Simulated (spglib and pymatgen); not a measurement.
Total pair distribution g(r) of the ideal crystal, all pairs weighted alike, broadened by a Gaussian of σ = 0.08 Å:

```
r (Å) | g(r)
      2.0 |  0.00
      2.1 |  0.04
      2.2 | ###### 0.56
      2.3 | ################## 1.74
      2.4 | ################## 1.76
      2.5 | ################## 1.72
      2.6 | ############### 1.43
      2.7 | ############## 1.31
      2.8 | #### 0.42
      2.9 |  0.03
      3.0 |  0.00
      3.1 |  0.01
      3.2 | ## 0.15
      3.3 | ##### 0.49
      3.4 | ############ 1.17
      3.5 | ############################## 2.87
      3.6 | ########################## 2.44
      3.7 | ################## 1.72
      3.8 | ########################### 2.58
      3.9 | ############################ 2.63
      4.0 | ################## 1.73
      4.1 | ######## 0.81
      4.2 | ## 0.17
      4.3 | # 0.10
      4.4 | ###### 0.53
      4.5 | ######### 0.83
      4.6 | #### 0.41
      4.7 | ##### 0.47
      4.8 | ########## 0.93
      4.9 | ######### 0.88
      5.0 | ####### 0.66
      5.1 | ## 0.22
      5.2 | ### 0.29
      5.3 | ###### 0.60
      5.4 | ####### 0.70
      5.5 | ##### 0.45
      5.6 | ######### 0.86
      5.7 | ############### 1.41
      5.8 | ################ 1.51
      5.9 | ############ 1.12
      6.0 | ######### 0.90
```

Which structure gives this pair distribution?
(A) ZrCl, R-3m, hexagonal axes (No. 166), a = b = 3.4450 Å, c = 27.1724 Å, α = β = 90.00°, γ = 120.00°
(B) ZrCl4, P2/c (No. 13), a = 6.4813 Å, b = 7.5851 Å, c = 6.2614 Å, α = γ = 90.00°, β = 108.53°
(C) ZrGe2, Cmcm (No. 63), a = 3.8114 Å, b = 15.2274 Å, c = 3.7743 Å, α = β = γ = 90.00°
(D) ZrSi2, Cmcm (No. 63), a = 3.6835 Å, b = 14.8711 Å, c = 3.6732 Å, α = β = γ = 90.00°

B, ZrCl4, P2/c (No. 13), a = 6.4813 Å, b = 7.5851 Å, c = 6.2614 Å, α = γ = 90.00°, β = 108.53°

Other candidates: ZrGe2, DFT-relaxed, Materials Project mp-2430; ZrCl, DFT-relaxed, Materials Project mp-27440; ZrSi2, DFT-relaxed, Materials Project mp-1515.

Coordinates from mp-569175 of the Materials Project (computed, not measured). Analysis: spglib and pymatgen, 0.01 Å.
